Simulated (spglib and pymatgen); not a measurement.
Cu$_{2}$PO$_{4}$: one structure

The cell below is in an arbitrary setting: basis, origin, orientation and order of atoms are not standard.

```
CELL_PARAMETERS angstrom
      1.85054   -11.29418    -1.23224
     -2.02253    -1.70675    -5.59925
      1.05674     6.94820    -6.53180
ATOMIC_POSITIONS crystal
  Cu 0.53428 0.42501 0.59852
  Cu 0.48388 0.78521 0.00492
  Cu 0.94458 0.70321 0.39172
  Cu 0.31698 0.49901 0.07972
  Cu 0.96048 0.13501 0.38762
  Cu 0.70118 0.71121 0.52372
  Cu 0.07358 0.50701 0.21172
  Cu 0.05768 0.07521 0.21582
  O  0.70418 0.36841 0.58792
  O  0.22978 0.91491 0.19052
  O  0.26838 0.68421 0.76202
  O  0.64358 0.09411 0.45852
  O  0.38498 0.14351 0.50682
  O  0.66018 0.61251 0.00682
  O  0.37458 0.11611 0.14492
  O  0.31398 0.84181 0.01552
  O  0.63318 0.06671 0.09662
  O  0.35798 0.59771 0.59662
  O  0.74978 0.52601 0.84142
  O  0.03648 0.75431 0.89192
  O  0.75408 0.89031 0.90122
  O  0.98168 0.45591 0.71152
  O  0.26408 0.31991 0.70222
  O  0.78838 0.29531 0.41292
  P  0.62978 0.80061 0.80492
  P  0.79978 0.12051 0.59142
  P  0.38838 0.40961 0.79852
  P  0.21838 0.08971 0.01202
```

Task: Determine the space group and list the independent atoms.

Result: Triclinic, point group -1, Pearson symbol aP28; the primitive cell holds 28 atoms. Sites, in one of the equivalent choices of origin:

Space group P-1 (No. 2); a = 5.9962 Å, b = 6.1932 Å, c = 9.2336 Å, α = 73.98°, β = 84.15°, γ = 79.68°

```json
[
 {"atom": "Cu", "site": "2i", "symmetry": "1", "x": "0.1921", "y": "0.3281", "z": "0.9701"},
 {"atom": "Cu", "site": "2i", "symmetry": "1", "x": "0.0252", "y": "0.1167", "z": "0.7284"},
 {"atom": "Cu", "site": "2i", "symmetry": "1", "x": "0.4514", "y": "0.6158", "z": "0.3655"},
 {"atom": "Cu", "site": "2i", "symmetry": "1", "x": "0.4355", "y": "0.1881", "z": "0.3455"},
 {"atom": "P", "site": "2i", "symmetry": "1", "x": "0.1207", "y": "0.6987", "z": "0.6175"},
 {"atom": "P", "site": "2i", "symmetry": "1", "x": "0.2907", "y": "0.8051", "z": "0.0010"},
 {"atom": "O", "site": "2i", "symmetry": "1", "x": "0.1951", "y": "0.0495", "z": "0.9089"},
 {"atom": "O", "site": "2i", "symmetry": "1", "x": "0.2407", "y": "0.4606", "z": "0.7010"},
 {"atom": "O", "site": "2i", "symmetry": "1", "x": "0.8655", "y": "0.3542", "z": "0.0223"},
 {"atom": "O", "site": "2i", "symmetry": "1", "x": "0.1511", "y": "0.7125", "z": "0.4460"},
 {"atom": "O", "site": "2i", "symmetry": "1", "x": "0.1241", "y": "0.2565", "z": "0.3292"},
 {"atom": "O", "site": "2i", "symmetry": "1", "x": "0.4726", "y": "0.2606", "z": "0.0628"},
 {"atom": "O", "site": "2i", "symmetry": "1", "x": "0.2793", "y": "0.8014", "z": "0.1681"},
 {"atom": "O", "site": "2i", "symmetry": "1", "x": "0.7550", "y": "0.1153", "z": "0.3545"}
]
```

The structure is the DFT-relaxed one (GGA, GGA+U or r2SCAN) of Materials Project entry mp-17281. Worked out with spglib and pymatgen to 0.01 Å.
